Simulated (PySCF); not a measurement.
Gas-phase reaction: 2 BS + 3 H₂ = S₂ + B₂H₆

Computed with PySCF and rigid-rotor harmonic-oscillator thermochemistry at 1 bar. † marks an energy on the PBE0/def2-TZVP geometry and frequencies; other levels use their own. Open shells (unrestricted): BS (multiplicity 2), S₂ (multiplicity 3); the rest are closed-shell singlets. B3LYP is the form with VWN-RPA correlation. The harmonic model lacks anharmonicity and excited electronic states, which grow with temperature; levels with a mode under 35 cm⁻¹ are left out.

| level | ΔE electronic, kJ | ΔH°(298 K), kJ | ΔS°(298 K), J/K | ΔG°(1600 K), kJ |
|---|---|---|---|---|
| B3LYP/def2-TZVP† | -482 | -429 | -363 | 185 |
| PBE/def2-SVP | -493 | -443 | -362 | 165 |
| PBE/def2-TZVP† | -502 | -448 | -363 | 166 |
| PBE0/def2-QZVP† | -524 | -471 | -363 | 143 |
| ωB97M-V/def2-TZVP† | -505 | -452 | -363 | 162 |
ΔH° is lowest at PBE0/def2-QZVP† and highest at B3LYP/def2-TZVP†. No reference value is set beside these.
